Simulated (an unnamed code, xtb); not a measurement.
One start relaxed at several levels (xtb for GFN2-xTB, else the unnamed code in def2-TZVP; the unnamed code runs unrestricted): C2Al3, start arrangement: planar ring, atoms in the order Al-Al-C-Al-C.

```xyz
5

Al    -0.0925     1.2893    -1.1835
Al    -1.6114     0.6856     0.0708
C     -0.9033    -0.8656     1.2273
Al     1.0530    -1.2206     0.6877
C      1.5542     0.1113    -0.8023
```
Charge 0, spin multiplicity 2.

Bonds are judged by distance (1.2 times the sum of covalent radii, 1.32 for bridging hydrogen, 1.5 where pieces are held stiffly; atoms across a flat four-ring of two O, N, S or halogen bridges, and doubly bridged s-block atoms, are not joined).

The multiplicity alone is fixed; the levels may sit in different spatial states.

```json
[
 {"level": "GFN2-xTB", "first stationary point": "minimum", "lowering from it (kcal/mol)": "0.0", "final structure": "planar, 7 bonds (2 Al with 3 neighbours, 1 Al with 4 neighbours, 2 C with 2 neighbours)", "point group": "C2v", "Al–Al bonds (Å)": "2.556 to 2.624", "Al–C bonds (Å)": "1.924 to 1.960", "lowest mode (cm⁻¹)": "192", "rough cost (core-s, shared machine)": "-"},
 {"level": "B3LYP (VWN5)-D3(BJ)", "first stationary point": "minimum", "lowering from it (kcal/mol)": "0.0", "final structure": "network as at the start; planar, 5 bonds (3 Al with 2 neighbours, 2 C with 2 neighbours)", "point group": "C2v", "Al–Al bonds (Å)": "2.839", "Al–C bonds (Å)": "1.844 to 1.889", "lowest mode (cm⁻¹)": "79", "rough cost (core-s, shared machine)": "600"}
]
```

The multiplicity was held at 2; other spin states were not compared, and one may lie lower.
GFN2-xTB: This xTB method has no spin polarisation; the multiplicity only sets the occupations.
B3LYP (VWN5)-D3(BJ): Another start of this set ends 107.9 kcal/mol lower at this level (planar, 5 bonds (2 Al with 1 neighbour, 1 Al with 2 neighbours, 2 C with 3 neighbours); C2v).
B3LYP (VWN5)-D3(BJ): <S²> is 1.94 against 0.75 for a pure state, so the energy is that of a mixture of spin states.
